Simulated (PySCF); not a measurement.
Gas-phase reaction: 2 SnO + 3 H2 + 3 F2 → 2 SnHF3 + 2 H2O

Energies from PySCF, thermal terms from the rigid-rotor harmonic-oscillator model, ideal gas at 1 bar. † marks an energy on the PBE0/def2-TZVP geometry and frequencies; other levels use their own. CCSD(T) freezes the core. All species are closed-shell singlets. Sn: scalar-relativistic def2 core potential, no spin-orbit coupling. SnHF3: computed as isolated molecules; such fragments, hydroxides, amides, oligomers or adducts are transient or little studied in the gas. CCSD(T) isn't extrapolated to the basis-set limit; its ΔH°(298 K) is -2006.0 kJ in def2-SVP and -2076.3 kJ in def2-TZVPP. The harmonic model lacks anharmonicity and excited electronic states, which grow with temperature; levels with a mode under 35 cm⁻¹ are left out. Warning, large T1 diagnostic: SnO (CCSD(T)/def2-SVP†, CCSD(T)/def2-TZVPP†).

```tsv
level	ΔE electronic, kJ	ΔH°(298 K), kJ	ΔS°(298 K), J/K	ΔG°(2500 K), kJ
CCSD(T)/def2-SVP†	-2060	-2006	-459	-873
CCSD(T)/def2-TZVPP†	-2130	-2076	-459	-943
PBE/def2-SVP	-1928	-1876	-456	-748
PBE0/def2-QZVP†	-2204	-2150	-459	-1016
PBE0/def2-SVP†	-2103	-2049	-459	-915
r2SCAN/def2-TZVP†	-2139	-2085	-459	-952
ωB97M-V/def2-TZVP†	-2179	-2125	-459	-992
ωB97X-V/def2-TZVP†	-2196	-2142	-459	-1008
```
ΔH° is lowest at PBE0/def2-QZVP† and highest at PBE/def2-SVP. No reference value is set beside these.
